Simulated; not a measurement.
# PbS2 monolayer (2H): a soft mode frozen in, part 2 of 3

Which phase does PbS2 monolayer (2H) fall into along its unstable mode, and how much energy does it gain?

DFT LDA, scalar-relativistic, plane waves, PAW.

So far, highest frequency on the path or at a solved wavevector (cm⁻¹): step 2 (response at finite wavevector) 327. Also lowest frequency on the path (cm⁻¹): step 2 -142.

## (6) Relaxing from the distorted cell

Starting from the lowest point found, all atoms and the cell are let go, so that strain and other modes of the same symmetry can join in.

File input.yaml:

```yaml
crystal:
  lattice:
    - [3.6655333949, 0.0, 0.0]
    - [-1.8327666974, 3.1744450384, 0.0]
    - [0.0, 0.0, 30.0]
  atoms:
    - { symbol: Pb, position: [0.3333333333, 0.6666666667, 0.3333333333] }
    - { symbol: S, position: [0.5970609858, 0.2353836312, 0.388475928] }
    - { symbol: S, position: [0.7362723475, 0.4312830355, 0.2781907386] }
  periodic: [true, true, false]
kpoints:
  mp_grid: { grid: [12, 12, 1] }
hamiltonian:
  xc: lda
scf:
  occupations: { method: gaussian, width: 0.01 }
output:
  forces: true
  stress: true
  eigenvalues: true
  write_density: true
  write_potential: true
  elf: true
  volumetric_format: npy
relax:
  adjacent_minimum: "off"
  f_tol: 0.002
  max_steps: 120
  cell: { stress_2d_tol: 0.005 }
```

Run with:

```console
$ dft run input.yaml --threads 8 --pin off --max-ram 14336MiB --backend cpu --events-out ev --progress --plain --runs-dir out
```

Numbers of over 12 decimals in the logs are rounded to 6 here.

Log:

```text
[...]
Crystal: 3 atoms, lattice volume = 349.081 Å³
Basis set: ecut = 420 eV, 6785 PW (Γ)
Bands: 17, of which v1, the nominal top of the filled ones, is band 13 counted from 1 (12 counted from 0)
Symmetry: 1 space group operations
[...]
k-points: 74 of 144 (time reversal used)
[...]
SCF iter   1: F=—  HF=-13340.614882 eV  |F-HF|=—  |Δ(HF+E_count)|=         —  Δρ=3.06e-3  dr2=3.26e-2  ethr=1.77e-3  ⟨swp⟩=16.5  Hψ=14122  notcnv=0
[...]
SCF iter   9: F=-13340.608596 eV  HF=-13340.608596 eV  |F-HF|=1.36e-8  |Δ(HF+E_count)|=   5.17e-8  Δρ=1.66e-6  dr2=1.82e-8  ethr=3.85e-10  ⟨swp⟩=18.7  Hψ=14813  notcnv=0
SCF 1 converged in 9 iterations: F = -13340.608596 eV  dr2 = 1.82e-8
[...]
relax step   1: F+E_penalty+E_count = -13340.60859641 eV  Δ(F+E_penalty+E_count) = +0.000e0 eV  max|allowed force component| = 4.526e-1 eV/Å  Δτ_max = 0.0000 Å  P = +1.054 N/m  Ω = 349.081 Å³  fix = [c, alpha, beta]  reactions: c +0.000 N/m; alpha +0.000, beta +0.000 N/m/rad  (9 SCF iters, dr2 threshold 1.00e-7 eV, accepted)
Crystal: 3 atoms, lattice volume = 359.148 Å³
Basis set: ecut = 420 eV, 7061 PW (Γ)
[...]
iter 1 solved again at ethr=1.06e-4 eV; its pass at ethr=3.10e-3 eV (dr2=2.75e-2 eV) is discarded
[...]
SCF iter   8: F=-13340.661820 eV  HF=-13340.661820 eV  |F-HF|=4.46e-9  |Δ(HF+E_count)|=   1.38e-7  Δρ=9.49e-6  dr2=1.90e-7  ethr=1.15e-9  ⟨swp⟩=19.0  Hψ=15425  notcnv=0
SCF 2 converged in 8 iterations: F = -13340.661820 eV  dr2 = 1.90e-7
relax step   2: F+E_penalty+E_count = -13340.66181990 eV  Δ(F+E_penalty+E_count) = -5.322e-2 eV  max|allowed force component| = 1.981e-1 eV/Å  Δτ_max = 0.0737 Å  P = +0.228 N/m  Ω = 359.148 Å³  energy of the carried Pulay correction = -1.744e-4 eV  fix = [c, alpha, beta]  reactions: c -0.000 N/m; alpha -0.000, beta -0.000 N/m/rad  (8 SCF iters, dr2 threshold 3.00e-7 eV, accepted)
Crystal: 3 atoms, lattice volume = 365.584 Å³
Basis set: ecut = 420 eV, 7165 PW (Γ)
[...]
SCF iter   9: F=-13340.712552 eV  HF=-13340.712552 eV  |F-HF|=1.03e-8  |Δ(HF+E_count)|=   1.57e-7  Δρ=5.20e-6  dr2=6.82e-8  ethr=1.15e-9  ⟨swp⟩=18.2  Hψ=14933  notcnv=0
SCF 3 converged in 9 iterations: F = -13340.712552 eV  dr2 = 6.82e-8
relax step   3: F+E_penalty+E_count = -13340.71255203 eV  Δ(F+E_penalty+E_count) = -5.073e-2 eV  max|allowed force component| = 4.536e-1 eV/Å  Δτ_max = 0.1951 Å  P = -0.278 N/m  Ω = 365.584 Å³  energy of the carried Pulay correction = -2.834e-4 eV  fix = [c, alpha, beta]  reactions: c +0.000 N/m; alpha -0.000, beta -0.000 N/m/rad  (9 SCF iters, dr2 threshold 3.00e-7 eV, accepted)
[... from here on, the SCF cycles and remarks between the steps are left out ...]
relax step   4: F+E_penalty+E_count = -13340.77833095 eV  Δ(F+E_penalty+E_count) = -6.578e-2 eV  max|allowed force component| = 5.869e-1 eV/Å  Δτ_max = 0.1950 Å  P = -0.448 N/m  Ω = 375.036 Å³  energy of the carried Pulay correction = -4.399e-4 eV  fix = [c, alpha, beta]  reactions: c +0.000 N/m; alpha +0.000, beta +0.000 N/m/rad  (8 SCF iters, dr2 threshold 3.00e-7 eV, accepted)
relax step   5: F+E_penalty+E_count = -13340.86815881 eV  Δ(F+E_penalty+E_count) = -8.983e-2 eV  max|allowed force component| = 3.469e-1 eV/Å  Δτ_max = 0.1936 Å  P = -0.300 N/m  Ω = 376.090 Å³  energy of the carried Pulay correction = -4.571e-4 eV  fix = [c, alpha, beta]  reactions: c -0.000 N/m; alpha +0.000, beta -0.000 N/m/rad  (8 SCF iters, dr2 threshold 3.00e-7 eV, accepted)
relax step   6: F+E_penalty+E_count = -13340.97553465 eV  Δ(F+E_penalty+E_count) = -1.074e-1 eV  max|allowed force component| = 4.186e-1 eV/Å  Δτ_max = 0.1949 Å  P = -0.515 N/m  Ω = 376.594 Å³  energy of the carried Pulay correction = -4.653e-4 eV  fix = [c, alpha, beta]  reactions: c -0.000 N/m; alpha +0.000, beta -0.000 N/m/rad  (8 SCF iters, dr2 threshold 3.00e-7 eV, accepted)
relax step   7: F+E_penalty+E_count = -13341.08869698 eV  Δ(F+E_penalty+E_count) = -1.132e-1 eV  max|allowed force component| = 4.341e-1 eV/Å  Δτ_max = 0.1922 Å  P = -0.844 N/m  Ω = 375.972 Å³  energy of the carried Pulay correction = -4.552e-4 eV  fix = [c, alpha, beta]  reactions: c -0.000 N/m; alpha +0.000, beta +0.000 N/m/rad  (9 SCF iters, dr2 threshold 3.00e-7 eV, accepted)
relax step   8: F+E_penalty+E_count = -13341.08988721 eV  Δ(F+E_penalty+E_count) = -1.190e-3 eV  max|allowed force component| = 9.581e-1 eV/Å  Δτ_max = 0.1949 Å  P = +0.394 N/m  Ω = 369.541 Å³  energy of the carried Pulay correction = -3.494e-4 eV  fix = [c, alpha, beta]  reactions: c +0.000 N/m; alpha -0.000, beta -0.000 N/m/rad  (8 SCF iters, dr2 threshold 3.00e-7 eV, accepted)
relax step   9: F+E_penalty+E_count = -13341.17735522 eV  Δ(F+E_penalty+E_count) = -8.747e-2 eV  max|allowed force component| = 3.922e-2 eV/Å  Δτ_max = 0.1057 Å  P = +0.305 N/m  Ω = 362.865 Å³  energy of the carried Pulay correction = -2.376e-4 eV  fix = [c, alpha, beta]  reactions: c -0.000 N/m; alpha -0.000, beta -0.000 N/m/rad  (9 SCF iters, dr2 threshold 3.00e-7 eV, accepted)
relax step  10: F+E_penalty+E_count = -13341.17818739 eV  Δ(F+E_penalty+E_count) = -8.322e-4 eV  max|allowed force component| = 1.592e-3 eV/Å  Δτ_max = 0.0038 Å  P = +0.038 N/m  Ω = 364.805 Å³  energy of the carried Pulay correction = -2.703e-4 eV  fix = [c, alpha, beta]  reactions: c -0.000 N/m; alpha -0.000, beta -0.000 N/m/rad  (6 SCF iters, dr2 threshold 1.96e-7 eV, accepted)
relax step  11: F+E_penalty+E_count = -13341.17820064 eV  Δ(F+E_penalty+E_count) = -1.326e-5 eV  max|allowed force component| = 4.270e-4 eV/Å  Δτ_max = 0.0008 Å  P = +0.005 N/m  Ω = 365.142 Å³  energy of the carried Pulay correction = -2.760e-4 eV  fix = [c, alpha, beta]  reactions: c -0.000 N/m; alpha -0.000, beta -0.000 N/m/rad  (6 SCF iters, dr2 threshold 3.44e-9 eV, accepted)
relax step  12: F+E_penalty+E_count = -13341.17820015 eV  Δ(F+E_penalty+E_count) = +4.931e-7 eV  max|allowed force component| = 1.812e-5 eV/Å  Δτ_max = 0.0001 Å  P = +0.000 N/m  Ω = 365.191 Å³  energy of the carried Pulay correction = -2.768e-4 eV  fix = [c, alpha, beta]  reactions: c +0.000 N/m; alpha -0.000, beta -0.000 N/m/rad  (6 SCF iters, dr2 threshold 4.04e-11 eV, accepted)
[...]
SCF iter  11: F=-13341.178513 eV  HF=-13341.178513 eV  |F-HF|=2.55e-11  |Δ(HF+E_count)|=  1.27e-11  Δρ=1.33e-9  dr2=9.13e-15  ethr=1.00e-12  ⟨swp⟩=4.4  Hψ=6471  notcnv=0
SCF 13 converged in 11 iterations: F = -13341.178513 eV  dr2 = 9.13e-15
relax step  13: F+E_penalty+E_count = -13341.17851302 eV  Δ(F+E_penalty+E_count) = -3.129e-4 eV  max|allowed force component| = 1.662e-5 eV/Å  Δτ_max = 0.0000 Å  P = +0.003 N/m  Ω = 365.191 Å³  fix = [c, alpha, beta]  reactions: c -0.000 N/m; alpha -0.000, beta -0.000 N/m/rad  stress off target by 2.57e-3 N/m on what of the cell is left free  SCF on the basis re-selected at this cell (its energy is not comparable with the rows above)  (11 SCF iters)
basis re-selected at this cell: Δ(F+E_penalty+E_count) = -3.129e-4 eV, ΔP = +0.002 N/m vs the last step (what re-selecting the basis moved, of the pressure what is left beyond the Pulay correction that the steps carried, after the strain that the cell walked since its last selection, with what the two solves' SCF thresholds leave and, on support functions, any second-order correction that the steps lacked; it is no measure of the basis error at this ecutwfc). The dense FFT grid was sized anew with the basis: this SCF ran on 27×27×216 points, the steps before it on 25×25×216, so part of this shift can come from that change (see relax.cell in the input reference). [rest of the remark cut]
WARN: The output density's exchange-correlation potential varies sharply where the density is thin. Do not read a vacuum level from v_tot or v_xc, or from such a field of the output density. On a cell that repeats whose density bears no net charge and no dipole along the vacuum's axis use v_es (v_loc + v_h of the components); under efield.dipole_correction with no amplitude use v_es + v_field, which holds any externa [...]
SCF converged after 11 iterations
Free energy (F): -13341.178513 eV
[...]
Internal energy: -13341.178513 eV  (E = F + TS)
E sigma→0 (E₀):  -13341.178513 eV
Fermi energy:    -6.490770 eV
[...]
--- Forces (eV/Å), atoms counted from 1 ---
  atom   1  Pb     0.00000051     0.00000091    -0.00001114
  atom   2  S     -0.00000030    -0.00000047     0.00001661
  atom   3  S     -0.00000021    -0.00000044    -0.00000550
  max |Σ_I F_I| component: 2.10e-8 eV/Å
--- 2D stress c σ (N/m, compression-positive) ---
        0.002507      -0.000064       0.000000
       -0.000064       0.002501       0.000000
        0.000000       0.000000       0.000000
  P = ½ c Tr σ = 0.0025 N/m
--- Band table (eV; the first three rows and the last of 74) ---
  k-point 0: bands = [... 9 lower, -7.4282, -7.4281, -6.8186, -6.8186, -5.5573, -3.3158, -1.4549, -1.4548]
  k-point 1: bands = [... 9 lower, -7.8055, -7.5810, -7.1665, -6.8121, -5.2593, -2.9191, -1.6773, -1.3009]
  k-point 2: bands = [... 9 lower, -7.9318, -7.9037, -7.6568, -6.8329, -5.0103, -2.4704, -1.5060, -0.9458]
  k-point 73: bands = [... 9 lower, -8.9866, -8.9149, -7.3089, -7.0286, -6.1695, -2.4512, -0.8099, -0.4823]
--- Relaxed structure (12 steps of the walk, 12 accepted, 1 SCFs on fresh bases) ---
  F+E_penalty+E_count = -13341.17851302 eV   max|allowed force component| = 1.662e-5 eV/Å   (the final SCF, on the basis selected at the relaxed cell)
  cell:  # Å, volume = 365.1914 Å³
    - [3.749163, 6.1723436911372045e-6, 0]
    - [-1.874576, 3.246868, 0]
    - [0, 0, 30.0]
  atoms:
    - { symbol: Pb, position: [0.222222, 0.444444, 0.333333] }
    - { symbol: S, position: [0.555556, 0.111111, 0.384421] }
    - { symbol: S, position: [0.888889, 0.777778, 0.282246] }
```

Run time: 88 s. Hardware: 8 threads of Arm Neoverse V2, shared host; peak memory 1 GiB; 11 min of CPU time.

Step by step:

| step | energy less that of the first step (eV) | largest force component (eV/Å) | volume (Å³) |
| --- | --- | --- | --- |
| 1 | 0.0000 | 0.4526 | 349.08 |
| 2 | -0.0532 | 0.1981 | 359.15 |
| 3 | -0.1040 | 0.4536 | 365.58 |
| 4 | -0.1697 | 0.5869 | 375.04 |
| 5 | -0.2596 | 0.3469 | 376.09 |
| 6 | -0.3669 | 0.4186 | 376.59 |
| 7 | -0.4801 | 0.4341 | 375.97 |
| 8 | -0.4813 | 0.9581 | 369.54 |
| 9 | -0.5688 | 0.0392 | 362.87 |
| 10 | -0.5696 | 0.0016 | 364.81 |
| 11 | -0.5696 | 0.0004 | 365.14 |
| 12 | -0.5696 | 0.0000 | 365.19 |
| 13* | -0.5699 | 0.0000 | 365.19 |

Relaxation steps marked * repeat the geometry before them on a plane-wave basis chosen anew for their cell, so energy and pressure can jump there.

| cell as run | before | after | change |
| --- | --- | --- | --- |
| a (Å) | 3.666 | 3.749 | +2.3 % |
| b (Å) | 3.666 | 3.749 | +2.3 % |

The atoms that moved most (Å, along periodic axes as changes of fractional coordinates times the final cell, across vacuum about the mean position):

| atom | dx | dy | dz | length |
| --- | --- | --- | --- | --- |
| S3 | -0.077 | 1.125 | 0.122 | 1.134 |
| Pb1 | 0.000 | -0.722 | 0.000 | 0.722 |
| S2 | 0.077 | -0.403 | -0.122 | 0.428 |

Final coordinates:

```cif
data_structure
_symmetry_space_group_name_H-M 'P 1'
_symmetry_Int_Tables_number 1
_cell_length_a 3.7492
_cell_length_b 3.7492
_cell_length_c 30.0000
_cell_angle_alpha 90.000
_cell_angle_beta 90.000
_cell_angle_gamma 120.000
_cell_volume 365.19
loop_
_atom_site_label
_atom_site_type_symbol
_atom_site_fract_x
_atom_site_fract_y
_atom_site_fract_z
_atom_site_occupancy
Pb1 Pb 0.22222 0.44444 0.33333 1
S2 S 0.55556 0.11111 0.38442 1
S3 S 0.88889 0.77778 0.28225 1
```

Numbers from this step:

```
gap on the k-mesh : 0.6426 eV
area per atom     : 4.058 Å²
```

ELF in the ac plane at fractional y = 0.111, with atoms of S within 0.2 Å of it. It is the smooth field of the valence electrons, not physical close to the nuclei.

Values, 24 rows by 14 columns, each cell a mean:
```
0.00 0.00 0.00 0.00 0.00 0.00 0.00 0.00 0.00 0.00 0.00 0.00 0.00 0.00
0.00 0.00 0.00 0.00 0.00 0.00 0.00 0.00 0.00 0.00 0.00 0.00 0.00 0.00
0.00 0.00 0.00 0.00 0.00 0.00 0.00 0.00 0.00 0.00 0.00 0.00 0.00 0.00
0.00 0.00 0.00 0.00 0.00 0.00 0.00 0.00 0.00 0.00 0.00 0.00 0.00 0.00
0.00 0.00 0.00 0.00 0.00 0.00 0.00 0.00 0.00 0.00 0.00 0.00 0.00 0.00
0.00 0.00 0.00 0.00 0.00 0.00 0.00 0.00 0.00 0.00 0.00 0.00 0.00 0.00
0.00 0.00 0.00 0.00 0.00 0.00 0.00 0.00 0.00 0.00 0.00 0.00 0.00 0.00
0.00 0.00 0.00 0.00 0.00 0.00 0.00 0.00 0.00 0.00 0.00 0.00 0.00 0.00
0.00 0.00 0.00 0.00 0.00 0.00 0.00 0.00 0.00 0.00 0.00 0.00 0.00 0.00
0.00 0.00 0.00 0.00 0.00 0.00 0.00 0.00 0.00 0.00 0.00 0.00 0.00 0.00
0.00 0.00 0.00 0.00 0.00 0.00 0.00 0.00 0.00 0.00 0.00 0.00 0.00 0.00
0.00 0.00 0.00 0.00 0.00 0.00 0.00 0.00 0.00 0.00 0.00 0.00 0.00 0.00
0.00 0.00 0.00 0.01 0.03 0.05 0.07 0.09 0.09 0.08 0.06 0.03 0.01 0.00
0.02 0.01 0.06 0.24 0.43 0.58 0.67 0.71 0.71 0.68 0.62 0.48 0.29 0.10
0.09 0.08 0.23 0.59 0.79 0.84 0.71 0.47 0.43 0.64 0.83 0.82 0.66 0.35
0.25 0.25 0.26 0.32 0.42 0.53 0.59 0.58 0.58 0.59 0.56 0.45 0.34 0.27
0.45 0.45 0.42 0.35 0.24 0.13 0.06 0.04 0.04 0.05 0.10 0.21 0.32 0.40
0.73 0.73 0.69 0.55 0.36 0.15 0.04 0.02 0.02 0.04 0.11 0.30 0.51 0.65
0.27 0.27 0.23 0.15 0.07 0.03 0.01 0.00 0.00 0.01 0.02 0.06 0.13 0.21
0.01 0.01 0.01 0.00 0.00 0.00 0.00 0.00 0.00 0.00 0.00 0.00 0.00 0.01
0.00 0.00 0.00 0.00 0.00 0.00 0.00 0.00 0.00 0.00 0.00 0.00 0.00 0.00
0.00 0.00 0.00 0.00 0.00 0.00 0.00 0.00 0.00 0.00 0.00 0.00 0.00 0.00
0.00 0.00 0.00 0.00 0.00 0.00 0.00 0.00 0.00 0.00 0.00 0.00 0.00 0.00
0.00 0.00 0.00 0.00 0.00 0.00 0.00 0.00 0.00 0.00 0.00 0.00 0.00 0.00
```
Columns run along a (3.7 Å), rows up along c (30.0 Å). Atoms in or near the plane, at fractional coordinates: S at (0.56, 0.38).

Electrostatic potential energy in the ac plane at fractional y = 0.111, with atoms of S within 0.2 Å of it. With pseudopotentials it is smooth inside the atoms' cores, unlike the true potential.

Ten even steps from '0' (-13 eV) to '9' (0 eV), each cell a mean:
```
99999999999999
99999999999999
99999999999999
99999999999999
99999999999999
99999999999999
99999999999999
99999999999999
99999999999999
99999999999999
99999999999999
99999999999999
99999999999999
99999887788999
88863000000267
22244433333443
22346778877653
66678899999876
99999999999999
99999999999999
99999999999999
99999999999999
99999999999999
99999999999999
```
Columns run along a (3.7 Å; values clipped at the 3rd and 97th percentile), rows up along c (30.0 Å). Atoms in or near the plane, at fractional coordinates: S at (0.56, 0.38).

Valence density in the ac plane at fractional y = 0.111, with atoms of S within 0.2 Å of it. It is the smooth field of the valence electrons, not physical close to the nuclei.

Values in units of 1e-1 e/Å³, 24 rows by 14 columns, each cell a mean:
```
0.0 0.0 0.0 0.0 0.0 0.0 0.0 0.0 0.0 0.0 0.0 0.0 0.0 0.0
0.0 0.0 0.0 0.0 0.0 0.0 0.0 0.0 0.0 0.0 0.0 0.0 0.0 0.0
0.0 0.0 0.0 0.0 0.0 0.0 0.0 0.0 0.0 0.0 0.0 0.0 0.0 0.0
0.0 0.0 0.0 0.0 0.0 0.0 0.0 0.0 0.0 0.0 0.0 0.0 0.0 0.0
0.0 0.0 0.0 0.0 0.0 0.0 0.0 0.0 0.0 0.0 0.0 0.0 0.0 0.0
0.0 0.0 0.0 0.0 0.0 0.0 0.0 0.0 0.0 0.0 0.0 0.0 0.0 0.0
0.0 0.0 0.0 0.0 0.0 0.0 0.0 0.0 0.0 0.0 0.0 0.0 0.0 0.0
0.0 0.0 0.0 0.0 0.0 0.0 0.0 0.0 0.0 0.0 0.0 0.0 0.0 0.0
0.0 0.0 0.0 0.0 0.0 0.0 0.0 0.0 0.0 0.0 0.0 0.0 0.0 0.0
0.0 0.0 0.0 0.0 0.0 0.0 0.0 0.0 0.0 0.0 0.0 0.0 0.0 0.0
0.0 0.0 0.0 0.0 0.0 0.0 0.0 0.0 0.0 0.0 0.0 0.0 0.0 0.0
0.0 0.0 0.0 0.0 0.0 0.0 0.0 0.0 0.0 0.0 0.0 0.0 0.0 0.0
0.0 0.0 0.0 0.0 0.0 0.0 0.0 0.0 0.0 0.0 0.0 0.0 0.0 0.0
0.1 0.1 0.1 0.2 0.5 0.8 1.3 1.6 1.7 1.4 1.0 0.5 0.3 0.2
0.6 0.6 0.9 2.0 4.1 7.7 9.6 7.7 7.2 9.4 8.8 5.0 2.4 1.2
2.9 3.0 2.7 2.6 2.9 3.9 5.2 5.6 5.7 5.3 4.4 3.1 2.6 2.6
4.2 4.3 3.6 2.4 1.5 0.9 0.6 0.5 0.4 0.5 0.8 1.3 2.2 3.2
2.6 2.6 2.2 1.5 0.9 0.5 0.3 0.2 0.2 0.3 0.4 0.8 1.3 2.0
0.2 0.2 0.2 0.1 0.1 0.1 0.0 0.0 0.0 0.0 0.1 0.1 0.1 0.2
0.0 0.0 0.0 0.0 0.0 0.0 0.0 0.0 0.0 0.0 0.0 0.0 0.0 0.0
0.0 0.0 0.0 0.0 0.0 0.0 0.0 0.0 0.0 0.0 0.0 0.0 0.0 0.0
0.0 0.0 0.0 0.0 0.0 0.0 0.0 0.0 0.0 0.0 0.0 0.0 0.0 0.0
0.0 0.0 0.0 0.0 0.0 0.0 0.0 0.0 0.0 0.0 0.0 0.0 0.0 0.0
0.0 0.0 0.0 0.0 0.0 0.0 0.0 0.0 0.0 0.0 0.0 0.0 0.0 0.0
```
Columns run along a (3.7 Å), rows up along c (30.0 Å). Atoms in or near the plane, at fractional coordinates: S at (0.56, 0.38).

The distorted start has space group P1; the relaxation ends in P-3m1.

## (7) The new phase in its own primitive cell

The relaxed structure is symmetrised, reduced to its primitive cell and relaxed tightly, as its phonons need.

File input.yaml:

```yaml
crystal:
  lattice:
    - [3.7491625272, 6.1723e-06, 0.0]
    - [-1.8745759181, 3.2468676403, 0.0]
    - [0.0, 0.0, 30.0]
  atoms:
    - { symbol: Pb, position: [0.2222221837, 0.4444444055, 0.333333349] }
    - { symbol: S, position: [0.5555556647, 0.1111111125, 0.3844206618] }
    - { symbol: S, position: [0.8888888182, 0.7777778154, 0.2822459891] }
  periodic: [true, true, false]
kpoints:
  mp_grid: { grid: [9, 9, 1] }
hamiltonian:
  xc: lda
scf:
  occupations: { method: fixed }
output:
  forces: true
  stress: true
  eigenvalues: true
relax:
  adjacent_minimum: "off"
  f_tol: 0.001
  max_steps: 60
  cell: { stress_2d_tol: 0.002 }
```

Log:

```text
[...]
--- Relaxed structure (3 steps of the walk, 3 accepted, 1 SCFs on fresh bases) ---
[...]
cell:  # Å, volume = 365.2428 Å³
    - [3.749427, -7.586943077121402e-11, 0]
    - [-1.874713, 3.247099, 0]
    - [0, 0, 30.0]
  atoms:
    - { symbol: Pb, position: [0.2222222222, 0.444444, 0.333333] }
    - { symbol: S, position: [0.555556, 0.111111, 0.384414] }
    - { symbol: S, position: [0.888889, 0.777778, 0.282253] }
[key lines of the parts left out:]
SCF converged after 8 iterations
Free energy (F): -13341.178077 eV
Fermi energy:    -6.814201 eV
P = ½ c Tr σ = 0.0018 N/m
```

Elapsed: 3.5 s, on 8 threads; peak memory 0.75 GiB.

Little changed from the start: no atom moved by 0.005 Å and no cell edge by 0.1 %.

This step gave:

| Item | Value |
| --- | --- |
| gap on the k-mesh | 0.6971 eV |
| direct gap on mesh | 0.9028 eV |

The largest force component left is 0.32 meV/Å, within the tolerances set.

[end of part 2 of 3]

[Logs are printed without paths, hosts, clocks, repeated set-up lines and the standing remarks that a program may print on its own settings, such as how far it seeks lower states.]

[Hosts, paths, dates, database ids (printed as entryN), source tags and the programs' standing remarks are cut or masked in the printed files.]
